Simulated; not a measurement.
# Amorphous SiCO: valence band and core levels, part 2 of 2

How wide do site differences make the core lines of amorphous SiCO?

DFT, LDA, plane-wave PAW, scalar-relativistic; PAW set soft_1.

So far. Step 5 (Dynamics at 300 K): Beyond half the shortest lattice vector, 4.2 Å, g(r) counts periodic images.

## (7) Valence states

The base run gives the projected DOS, from which the spectra are built.

File input.yaml:

```yaml
crystal:
  lattice:
    - [8.400328157, 0.0, 0.0]
    - [0.0, 8.400328157, 0.0]
    - [0.0, 0.0, 8.400328157]
  atoms:
    - { symbol: Si, position: [0.3584543527, 0.5675875957, 0.1475340106] }
    - { symbol: Si, position: [0.24858033, 1.3106056411, 0.5766820816] }
    - { symbol: Si, position: [0.5968389624, 0.5495408534, 0.6611297638] }
    - { symbol: Si, position: [-0.0071787839, 0.2825265411, 0.7793355195] }
    - { symbol: Si, position: [0.7402914682, 0.0824055745, 0.199666516] }
    - { symbol: Si, position: [0.035886556, 0.0187525012, 0.388001273] }
    - { symbol: Si, position: [0.6716799185, 0.7328345854, 0.1233317088] }
    - { symbol: Si, position: [0.9132615216, 0.9894060946, 0.7398161859] }
[... 30 atom lines left out ...]
    - { symbol: C, position: [0.1017753171, 0.8363333496, 0.2193439158] }
    - { symbol: C, position: [0.3749854384, 0.3214423761, -0.2306326211] }
    - { symbol: C, position: [0.1963516154, 0.7210941003, 0.1786329674] }
    - { symbol: C, position: [0.0371456791, 0.8293374995, 0.8381706627] }
kpoints:
  mp_grid: { grid: [2, 2, 2] }
scf:
  occupations: { method: fermi_dirac, width: 0.03 }
  n_extra_bands: 29
hamiltonian:
  xc: lda
  pseudopotentials: { kind: paw, paw: { folder: soft_1 }, xc_functional: pbe }
output:
  forces: true
  dos:
    projected:
      site_lists:
        Si: [0, 1, 2, 3, 4, 5, 6, 7, 8, 9, 10, 11, 12, 13]
        O: [14, 15, 16, 17, 18, 19, 20, 21, 22, 23, 24, 25, 26, 27]
        C: [28, 29, 30, 31, 32, 33, 34, 35, 36, 37, 38, 39, 40, 41]
    de: 0.05
    e_range: [-30, 12]
    method: { smearing: { sigma: 0.15, scheme: gaussian } }
  write_density: true
  write_potential: true
  elf: true
  volumetric_format: npy
```

Run with:

```console
$ dft run input.yaml --threads 8 --pin off --max-ram 23552MiB --backend cpu --events-out ev --progress --plain --runs-dir out
```

Elapsed: 10 s, on 8 threads of Arm Neoverse V2, shared host; peak memory 2.8 GiB.

Numbers from this step:

```
smearing term TS                               : 0.002695 eV
gap on the k-mesh                              : 0.2435 eV
zero of energy                                 : valence-band maximum
share of occupied states in no projected shell : 0.0109 of the occupied states in the window
```

The DOS has structure finer than the step of the table below, so its rows give means over 2 eV, whole bins alone (the curve runs from -25.7 to 5.20 eV). Peaks (eV: height): total -7.1: 18.7, -6.6: 18.5, -4.9: 24.1, -4.3: 23.8; O 2p -12.2: 2.27, -8.5: 5.90, -7.1: 9.31, -4.3: 15.3; C 2p -7.4: 5.12, -6.6: 5.39, -3.1: 6.45, -2.2: 5.81; Si 3p -1.0: 3.38, 3.2: 5.44, 3.7: 5.86, 5.1: 6.86; Si 3s -13.2: 1.79, -11.0: 1.76, -9.9: 1.96, 5.1: 2.11.

DOS against E, zero at the valence-band maximum; means over each step; values in states/eV/cell:

```tsv
E (eV)	total	O 2p	C 2p	Si 3p	Si 3s	C 2s	O 2s
-24	1.65	0.117	0.203	0.0546	0.0282	0.300	0.931
-22	5.19	0.143	0.543	0.401	0.357	0.441	3.27
-20	7.16	0.128	0.125	1.06	0.612	0.0440	5.13
-18	0	0	0	0	0	0	0
-16	0.788	0.0224	0.140	0.0673	0.0551	0.476	0.0184
-14	4.61	0.385	0.570	0.637	0.562	2.21	0.206
-12	5.33	1.37	0.736	0.627	0.863	1.38	0.300
-10	8.47	3.02	1.84	0.793	1.55	0.870	0.307
-8	13.5	5.72	3.67	1.99	1.08	0.541	0.398
-6	16.5	7.87	4.28	2.52	0.738	0.543	0.331
-4	20.3	11.7	4.90	1.95	0.678	0.486	0.272
-2	10.9	3.50	3.88	2.45	0.621	0.190	0.0839
0	4.58	0.676	2.20	1.06	0.347	0.102	0.0430
2	9.04	0.878	2.61	3.22	0.785	0.457	0.317
4	13.8	1.03	2.62	5.29	1.39	0.909	0.549
```

Sums over each group's atoms; a table of it gives point samples, which can step over narrow peaks. Table of DOS of the group by E, zero at the valence-band maximum; values in states/eV:

```tsv
E (eV)	O: O 2p	C: C 2p	Si: Si 3p	Si: Si 3s	C: C 2s	O: O 2s
-25	0	0	0	0	0	0
-24	0.133	0.244	0.0224	0.00622	0.271	0.878
-23	0.267	0.393	0.330	0.199	1.05	3.05
-22	0.208	0.824	0.595	0.770	0.798	5.23
-21	0.172	0.746	0.676	0.527	0.290	4.74
-20	0.215	0.111	1.75	0.742	0.0741	7.72
-19	0	0	0	0	0	0
-18	0	0	0	0	0	0
-17	0	0	0	0	0	0
-16	0	0	0	0	0	0
-15	0.400	1.70	0.760	0.596	5.39	0.316
-14	0.0425	0.235	0.736	0.533	1.74	0.129
-13	1.21	0.383	0.920	1.12	1.75	0.249
-12	1.71	0.773	1.08	0.831	2.42	0.613
-11	2.44	1.89	0.608	1.67	1.28	0.216
-10	3.14	1.84	0.851	1.78	1.01	0.385
-9	4.46	2.56	1.28	1.48	0.636	0.342
-8	5.11	3.37	1.81	0.925	0.531	0.503
-7	8.80	4.35	2.97	0.812	0.462	0.313
-6	6.90	4.46	2.52	0.744	0.491	0.365
-5	12.7	4.55	2.35	0.712	0.612	0.435
-4	11.7	3.93	1.62	0.519	0.439	0.263
-3	6.92	5.39	2.43	0.870	0.330	0.108
-2	3.88	4.72	2.60	0.731	0.203	0.0932
-1	1.84	4.09	3.06	0.602	0.175	0.0807
0	0.605	3.05	1.06	0.347	0.129	0.0506
1	0.387	0.767	0.515	0.160	0.0376	0.0165
2	0.866	2.50	3.36	0.625	0.472	0.343
3	0.994	3.03	4.34	1.08	0.734	0.423
4	1.04	2.28	5.49	1.44	0.959	0.604
5	1.04	2.53	6.09	1.80	0.952	0.658
```

Simulated valence spectra by photon energy, shown to 13 eV, since a deeper line would dwarf them at some energies; the 100 % can be that line's tail at the edge; this run's widths, added to any smearing of the DOS itself: Gaussian 0.2 eV, Lorentzian 0.05 eV plus 0.08 an eV of depth. Intensity against binding energy, zero at the valence-band maximum; values in % of the maximum within 13 eV:

```tsv
binding energy (eV)	21.2 eV	60 eV	900 eV	1486.7 eV	5950 eV
-1.0	1.51	1.41	2.53	2.82	2.36
-0.5	2.19	1.92	3.25	3.59	3.00
0.0	23.1	13.9	21.2	23.7	20.8
0.5	26.4	17.8	24.9	26.4	21.1
1.0	39.2	27.9	44.4	47.9	39.5
1.5	36.3	27.3	38.6	40.5	31.7
2.0	53.6	42.8	55.2	58.5	48.0
2.5	61.3	52.1	64.5	67.7	54.9
3.0	73.9	64.3	70.8	72.7	57.2
3.5	88.8	80.8	81.0	80.9	60.1
4.0	93.4	92.0	88.0	85.2	58.1
4.5	99.4	99.5	96.5	93.2	62.4
5.0	92.4	91.8	98.5	98.1	69.7
5.5	73.0	70.2	83.5	85.6	64.5
6.0	68.0	63.1	82.8	87.0	68.0
6.5	69.2	63.9	86.6	91.5	72.3
7.0	68.5	64.1	86.5	91.7	73.4
7.5	59.4	54.7	82.9	90.8	76.8
8.0	50.8	47.6	81.7	91.9	80.9
8.5	47.6	45.6	85.4	98.4	90.5
9.0	41.1	40.3	83.6	98.7	95.0
9.5	33.6	34.0	79.8	96.3	95.6
10.0	28.6	30.4	81.8	99.9	100.0
10.5	23.8	27.0	79.1	96.9	96.3
11.0	18.1	24.0	75.4	92.5	91.5
11.5	-	19.4	67.7	82.3	78.8
12.0	-	18.9	70.5	84.6	77.5
12.5	-	17.5	67.3	80.9	74.1
```

Maxima picked by a test of local sharpness, so broad peaks and shoulders can be missing; peaks within 0.45 eV of a curve's cut are left out. Valence peaks, by row, the first 40 of 43 rows:

```tsv
photon energy (eV)	binding energy (eV)	height (% of the maximum within 13 eV)	main shell	its share (%)
21.2	6.627	69.38	O 2p	55.81
21.2	4.377	100	O 2p	69.21
21.2	2.277	64.29	C 2p	51.36
21.2	1.577	36.97	C 2p	61.38
21.2	0.9266	40.35	C 2p	68.53
21.2	0.0766	26.07	C 2p	79.5
60	20.53	18.8	O 2s	79.2
60	14.73	12.81	C 2s	52.14
60	6.827	64.38	O 2p	73.46
60	4.377	100	O 2p	83.49
60	2.277	53.3	O 2p	67.18
60	0.9266	28.38	O 2p	48.34
60	0.0766	15.59	C 2p	49.62
900	20.48	227.9	O 2s	91.14
900	14.73	64.21	C 2s	56.18
900	12.13	70.84	C 2s	36.22
900	10.03	81.86	Si 3s	40.57
900	8.627	85.79	Si 3s	33.93
900	4.877	100	O 2p	41.01
900	2.277	66.98	Si 3s	30.53
900	1.577	39.46	Si 3p	29.23
900	0.9766	44.72	Si 3s	30.93
900	0.0766	23.69	Si 3s	33.09
1487	20.48	280.2	O 2s	90.79
1487	14.73	75.84	C 2s	53.79
1487	12.08	85.02	C 2s	34
1487	10.08	100	Si 3s	48.84
1487	8.727	99.73	Si 3s	44.38
1487	7.227	92.58	Si 3s	34.45
1487	6.477	91.55	Si 3s	31.2
1487	4.877	98.8	O 2p	28.73
1487	2.277	70.75	Si 3s	42.74
1487	0.9766	48.27	Si 3s	42.37
1487	0.0766	26.36	Si 3s	43.97
5950	20.48	246.9	O 2s	88.59
5950	14.73	63.51	C 2s	45.61
5950	12.08	77.7	Si 3s	46.38
5950	10.03	100	Si 3s	66.06
5950	4.977	69.77	Si 3s	46.57
5950	3.227	61.73	Si 3s	65.82
```

The intensity has structure finer than the step of the table below, so its rows give means over 2 eV, whole bins alone (the curve runs from -25.7 to 1.40 eV). Peaks (eV: height): Si K-beta -20.3: 29.2, -6.5: 97.5, -2.3: 99.9; Si K-beta, E along x -20.2: 41.4, -6.9: 87.9; Si K-beta, E along y -6.7: 102, -2.1: 141; Si K-beta, E along z -20.2: 24.3, -6.3: 107, -2.6: 105; Si L2,3 -20.6: 36.8, -9.9: 100.0, -3.2: 61.6, -0.9: 41.7.

Shapes are the site's partial DOS without matrix elements, which overweights lines from ligand s bands. Intensity against emission energy less the core level's binding energy, zero at the valence-band maximum; means over each step; 7 of 13 lines; values in % of the unpolarised maximum:

```tsv
emission energy less the core level's binding energy (eV)	Si K-beta	Si K-beta, E along x	Si K-beta, E along y	Si K-beta, E along z	Si L2,3	O K	O K, E along x
-24	5.60	6.25	5.35	5.20	6.04	0.856	0.689
-22	16.6	19.7	15.4	14.8	22.6	1.25	1.18
-20	25.4	35.5	19.2	21.5	28.6	1.22	1.04
-18	9.47	12.1	7.61	8.72	7.98	0.842	0.896
-16	9.77	9.60	9.29	10.4	11.1	1.58	1.89
-14	21.3	17.9	24.1	21.9	34.3	4.55	5.70
-12	27.3	23.7	28.4	29.7	59.8	11.9	16.2
-10	37.5	32.8	39.9	39.8	95.0	24.3	32.8
-8	72.6	68.4	71.4	77.9	73.6	43.4	48.5
-6	92.7	82.0	98.4	97.8	53.5	63.8	57.8
-4	80.7	78.6	76.6	86.8	48.0	86.5	74.8
-2	93.6	61.5	121	98.2	45.5	32.9	23.8
0	38.8	24.2	49.1	43.0	15.2	6.92	5.78
```

Sums over each group's atoms; left-over states aren't shared out by site. Site centres, by row:

```tsv
group	element	shell	occupied states	centre of occupied part (eV)	centre up to the window's top (eV)
Si	Si	3s	14.66	-9.88	-6.437
Si	Si	3p	26.77	-7.527	-2.979
O	O	2s	22.55	-18.88	-17.11
O	O	2p	69.14	-6.04	-5.508
C	C	2s	15.08	-12.18	-9.543
C	C	2p	45.16	-6.174	-4.255
```

Table of broadened DOS, unweighted empty DOS by E, zero at the valence-band maximum; read off at these points:

```tsv
E (eV)	broadened DOS, unweighted empty DOS (states/eV/cell)
-0.95	0
-0.75	9.1e-5
-0.55	0.00313
-0.35	0.0476
-0.15	0.337
-0.05	0.689
0.05	1.20
0.15	1.81
0.35	2.81
0.55	2.81
0.75	2.19
0.95	2.77
1.15	5.16
1.35	7.52
1.55	8.47
1.75	8.58
1.85	8.67
2.05	9.20
2.25	9.79
2.45	10.3
2.65	10.8
2.85	11.4
3.05	12.4
3.25	13.2
3.45	13.7
3.65	14.0
3.75	14.1
3.95	13.9
4.15	13.3
4.35	12.8
4.55	13.6
```

Recipe: projected DOS times atomic cross section and asymmetry factor (linear light, 30° from the polarisation), occupied states only, Fermi edge at 77 K, a Lorentzian width of 0.05 eV growing by 0.08 eV per eV of binding energy, and a resolution of 0.2 eV. Curves are cut 10 eV under the photon energy, above any shell that the free atom's threshold puts out of reach, or at the lower edge of the window: 11.2 eV at 21.2 eV, 25.7 eV at 60 eV, 25.7 eV at 900 eV, 25.7 eV at 1486.7 eV and 25.7 eV at 5950 eV. Matrix elements of the solid and inelastic losses aren't modelled, nor non-dipole terms, which matter above 3 keV.

How the area divides among the shells (%):

```tsv
shell	21.2 eV	60 eV	900 eV	1486.7 eV	5950 eV
C 2s	1.5	6.7	12.9	12.5	10.2
C 2p	41.9	15.1	1.1	0.6	0.1
O 2s	0.0	10.6	52.2	54.9	54.5
O 2p	55.0	61.7	11.4	6.8	1.4
Si 3s	0.6	2.5	16.3	20.7	32.2
Si 3p	0.9	3.4	6.0	4.5	1.5
```

Cross sections used, in Mb an electron:

```tsv
shell	21.2 eV	60 eV	900 eV	1486.7 eV	5950 eV
C 2s	0.58	0.38	0.0012	3.1e-4	5.1e-6
C 2p	2.7	0.33	6.3e-5	9.8e-6	4.0e-8
O 2s	-	0.41	0.0034	9.4e-4	1.8e-5
O 2p	2.7	0.89	3.7e-4	6.3e-5	3.1e-7
Si 3s	0.13	0.15	0.0016	5.3e-4	1.6e-5
Si 3p	0.15	0.13	4.1e-4	8.8e-5	7.5e-7
```

The largest force component on a free atom is 0.030 eV/Å, so the atoms are at rest for these settings too.

## (8) Z+1 stand-in on atom 1

System of this step: Si13PC14O14. The cell holds 42 atoms: 1 P, 13 Si, 14 O and 14 C. Its edges and angles: a = 8.400 Å, b = 8.400 Å, c = 8.400 Å, α = 90.0°, β = 90.0°, γ = 90.0°.

An atom with a screened core hole acts much like the next element, so total energies with that element on different sites give core-level shifts.

Edit input.yaml of step 7 so:

```diff
@@ -6,3 +6,3 @@
   atoms:
-    - { symbol: Si, position: [0.3584543527, 0.5675875957, 0.1475340106] }
+    - { symbol: P, position: [0.3584543527, 0.5675875957, 0.1475340106] }
     - { symbol: Si, position: [0.24858033, 1.3106056411, 0.5766820816] }
@@ -52,3 +52,3 @@
   occupations: { method: fermi_dirac, width: 0.03 }
-  n_extra_bands: 29
+  n_extra_bands: 31
 hamiltonian:
@@ -58,14 +58 @@
   forces: true
-  dos:
-    projected:
-      site_lists:
-        Si: [0, 1, 2, 3, 4, 5, 6, 7, 8, 9, 10, 11, 12, 13]
-        O: [14, 15, 16, 17, 18, 19, 20, 21, 22, 23, 24, 25, 26, 27]
-        C: [28, 29, 30, 31, 32, 33, 34, 35, 36, 37, 38, 39, 40, 41]
-    de: 0.05
-    e_range: [-30, 12]
-    method: { smearing: { sigma: 0.15, scheme: gaussian } }
-  write_density: true
-  write_potential: true
-  elf: true
-  volumetric_format: npy
```

Elapsed: 7.6 s, on 8 threads; peak memory 2.9 GiB.

This run has no spin polarisation although its electron count is odd.

Numbers from this step:

```
free energy             : -19801.1435 eV
energy at zero smearing : -19801.1359 eV
smearing term TS        : 0.01519 eV
Fermi energy            : 5.258 eV
```

Forces of up to 3.73 eV/Å remain, so this geometry is not at rest at this level.

## (9) Z+1 stand-in on atom 2

System of this step: Si13PC14O14. The cell holds 42 atoms: 13 Si, 1 P, 14 O and 14 C. Its edges and angles: a = 8.400 Å, b = 8.400 Å, c = 8.400 Å, α = 90.0°, β = 90.0°, γ = 90.0°.

The same swap on atom 2.

Edit input.yaml of step 8 so:

```diff
@@ -6,4 +6,4 @@
   atoms:
-    - { symbol: P, position: [0.3584543527, 0.5675875957, 0.1475340106] }
-    - { symbol: Si, position: [0.24858033, 1.3106056411, 0.5766820816] }
+    - { symbol: Si, position: [0.3584543527, 0.5675875957, 0.1475340106] }
+    - { symbol: P, position: [0.24858033, 1.3106056411, 0.5766820816] }
     - { symbol: Si, position: [0.5968389624, 0.5495408534, 0.6611297638] }
```

The job ended after 6.6 s (8 threads; peak memory 2.9 GiB).

Numbers from this step:

```
free energy             : -19801.7947 eV
energy at zero smearing : -19801.7940 eV
smearing term TS        : 0.001463 eV
Fermi energy            : 5.269 eV
```

## (10) Z+1 stand-in on atom 29

A self-consistent run at this geometry gives its density, potential and energy.

System of this step: Si14C13NO14. The cell holds 42 atoms: 14 Si, 14 O, 1 N and 13 C. Cell: a = 8.400 Å, b = 8.400 Å, c = 8.400 Å, α = 90.0°, β = 90.0°, γ = 90.0°.

The same swap on atom 29.

Edit input.yaml of step 9 so:

```diff
@@ -7,3 +7,3 @@
     - { symbol: Si, position: [0.3584543527, 0.5675875957, 0.1475340106] }
-    - { symbol: P, position: [0.24858033, 1.3106056411, 0.5766820816] }
+    - { symbol: Si, position: [0.24858033, 1.3106056411, 0.5766820816] }
     - { symbol: Si, position: [0.5968389624, 0.5495408534, 0.6611297638] }
@@ -34,3 +34,3 @@
     - { symbol: O, position: [0.0477891689, 0.5613980924, 0.5347459048] }
-    - { symbol: C, position: [0.5439067914, 0.3638349199, 0.7676329457] }
+    - { symbol: "N", position: [0.5439067914, 0.3638349199, 0.7676329457] }
     - { symbol: C, position: [0.7163486563, 0.9991650501, 0.8656420418] }
```

Elapsed: 7.2 s, on 8 threads; peak memory 2.9 GiB; 53 s of CPU time.

This step gave:

```yaml
free_energy: -19818.9364 eV
energy_at_zero_smearing: -19818.9284 eV
smearing_term_ts: 0.01596 eV
fermi_energy: 5.459 eV
```

## (11) Z+1 stand-in on atom 30

System of this step: Si14C13NO14. The cell holds 42 atoms: 14 Si, 14 O, 13 C and 1 N. Its edges and angles: a = 8.400 Å, b = 8.400 Å, c = 8.400 Å, α = 90.0°, β = 90.0°, γ = 90.0°.

The same swap on atom 30.

Edit input.yaml of step 10 so:

```diff
@@ -34,4 +34,4 @@
     - { symbol: O, position: [0.0477891689, 0.5613980924, 0.5347459048] }
-    - { symbol: "N", position: [0.5439067914, 0.3638349199, 0.7676329457] }
-    - { symbol: C, position: [0.7163486563, 0.9991650501, 0.8656420418] }
+    - { symbol: C, position: [0.5439067914, 0.3638349199, 0.7676329457] }
+    - { symbol: "N", position: [0.7163486563, 0.9991650501, 0.8656420418] }
     - { symbol: C, position: [0.7533271342, 0.9294968086, 1.0387088394] }
```

Run time: 7 s. Hardware: 8 threads; peak memory 2.9 GiB; 53 s of CPU time.

This step gave:

| Property | Result |
| --- | --- |
| free energy | -19817.8054 eV |
| energy at zero smearing | -19817.7974 eV |
| smearing term TS | 0.01586 eV |
| Fermi energy | 5.300 eV |

## (12) Shifts from the Z+1 runs

An atom with a screened core hole acts like the next element, so the difference of two such total energies is the shift between the two sites; positive is more bound. Shifts count from the last listed atom of each element.

```tsv
atom	region	replaced by	shell meant	free energy (eV)	shift (eV)
Si1	-	P	2p	-19801.144	+0.65
Si2	-	P	2p	-19801.795	+0.00
C29	-	N	1s	-19818.936	-1.13
C30	-	N	1s	-19817.805	+0.00
```

The stand-in's nearest image is 8.4 Å away. The method gives no absolute levels and the same shift for every shell of an atom.

## (13) Summary of results

```
strongest listed peak within 13 eV of the zero, at 1486.7 eV : 10.1 eV binding, led by Si 3s
strongest listed peak within 13 eV of the zero, at 21.2 eV   : 4.4 eV binding, mostly O 2p
spread of the Si level over the listed sites                 : 0.65 eV
spread of the C level over the listed sites                  : 1.13 eV
```

What this shows: Over the listed sites the core levels spread as follows: Si 0.65 eV and C 1.13 eV. Among the sites run, the most bound Si 2p level is that of Si1, bonded to 2 O and 2 C; the least bound, 0.65 eV shallower, that of Si2, bonded to 2 O and 2 C. Among the sites run, the most bound C 1s level is that of C30, bonded to 3 Si and 1 C; the least bound, 1.13 eV shallower, that of C29, bonded to 2 Si and 1 C. Electronegativity alone would give the other order, so something outweighs it here, such as the screening of the hole. With the next element in place the extra electron enters the lowest empty band of the cell, and its attraction to the stand-in enters the order. At 21.2 eV the valence spectrum has its highest listed peaks within 10.8 eV at 0.9 eV (C 2p), 1.6 eV (C 2p), 2.3 eV (C 2p), 4.4 eV (O 2p) and 6.6 eV (O 2p). At 1486.7 eV the valence spectrum has its highest listed peaks within 25.2 eV at 4.9 eV (mixed, O 2p leading), 7.2 eV (mixed, Si 3s leading), 8.7 eV (mixed, Si 3s leading), 10.1 eV (mixed, Si 3s leading) and 20.5 eV (O 2s). The shell named is the one with most of the intensity, cross sections included, not always the one with most states there. In the main run, from 1486.7 eV towards hard X-rays the Si 3s share grows by 11 points, as its cross section falls more slowly with photon energy than those of the shells it gains on. The spectra rest on a 2×2×2 mesh, so closely spaced maxima can be ripples of the mesh. The dynamics last under a picosecond in a cell of a few dozen atoms, so the model holds more coordination defects than a real glass, and only a few sites got holes. The model has no clear gap, though such a glass is an insulator or semiconductor: dangling, strained and miscoordinated bonds left by the fast quench fill it, and the semilocal gap is too small to begin with.

[Logs are printed without paths, hosts, clocks, repeated set-up lines and the standing remarks that a program may print on its own settings, such as how far it seeks lower states.]

[Hosts, paths, dates, database ids (printed as entryN), source tags and the programs' standing remarks are cut or masked in the printed files.]

[Maps of the electrostatic potential energy from the program leave out the sawtooth potential of an applied field or a dipole correction, so their vacuum need not be flat; work functions include it.]
